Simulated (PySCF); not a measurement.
Gas-phase reaction: CuF + IF5 → CuI + 6 F

Computed with PySCF and rigid-rotor harmonic-oscillator thermochemistry at 1 bar. † marks an energy on the PBE0/def2-TZVP geometry and frequencies. CCSD(T) freezes the core. Open shells (unrestricted): F (multiplicity 2, electronic degeneracy 6); the rest are closed-shell singlets. Spin-orbit splitting is ignored; it lowers the true energy and changes the entropy of F. I: scalar-relativistic def2 core potential, no spin-orbit coupling. Cu: all electrons, no relativistic terms. CCSD(T) isn't extrapolated to the basis-set limit; its ΔH°(298 K) is 1063.0 kJ in def2-SVP and 1343.1 kJ in def2-TZVPP. The harmonic model lacks anharmonicity and excited electronic states, which grow with temperature; levels with a mode under 35 cm⁻¹ are left out. Warning, large T1 diagnostic: CuF, CuI (CCSD(T)/def2-SVP†, CCSD(T)/def2-TZVPP†).

```
level                ΔE electronic, kJ  ΔH°(298 K), kJ  ΔS°(298 K), J/K  ΔG°(1000 K), kJ
-------------------  -----------------  --------------  ---------------  ---------------
BLYP/def2-TZVP†                   1562            1547              655              887
CCSD(T)/def2-SVP†                 1078            1063              655              403
CCSD(T)/def2-TZVPP†               1358            1343              655              684
M06-2X/def2-TZVP†                 1409            1394              655              734
LDA/def2-TZVP†                    2082            2067              655             1408
```
ΔH° is lowest at CCSD(T)/def2-SVP† and highest at LDA/def2-TZVP†. No reference value is set beside these.
